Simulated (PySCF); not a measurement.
Gas-phase reaction: 2 Zn + C2H6 ⇌ 2 ZnCH3

Computed with PySCF (xtb for GFN2) and rigid-rotor harmonic-oscillator thermochemistry at 1 bar. † marks an energy on the PBE0/def2-TZVP geometry and frequencies; other levels use their own. MP2 and CCSD(T) freeze the core. Open shells (unrestricted): ZnCH3 (multiplicity 2); the rest are closed-shell singlets. GFN2 has no spin-polarisation term. B3LYP is the form with VWN-RPA correlation. Zn: all electrons, no relativistic terms. ZnCH3: computed as isolated molecules; such fragments, hydroxides, amides, oligomers or adducts are transient or little studied in the gas. MP2 isn't extrapolated to the basis-set limit. CCSD(T) isn't extrapolated to the basis-set limit.

```
level               ΔH°(298 K), kJ
------------------  --------------
B3LYP/def2-TZVP†               258
CCSD(T)/def2-SVP†       (withheld)
GFN2-xTB                       244
M06-2X/def2-TZVP†              230
MP2/def2-SVP†                  221
MP2/def2-TZVPP†                217
PBE/def2-SVP            (withheld)
r2SCAN/def2-TZVP†       (withheld)
LDA/def2-TZVP†          (withheld)
ωB97X-V/def2-TZVP†             231
```

**Question.** Complete the blanks.

**Answer.** 
- CCSD(T)/def2-SVP†, ΔH°(298 K), kJ: 258
- PBE/def2-SVP, ΔH°(298 K), kJ: 210
- r2SCAN/def2-TZVP†, ΔH°(298 K), kJ: 195
- LDA/def2-TZVP†, ΔH°(298 K), kJ: 217
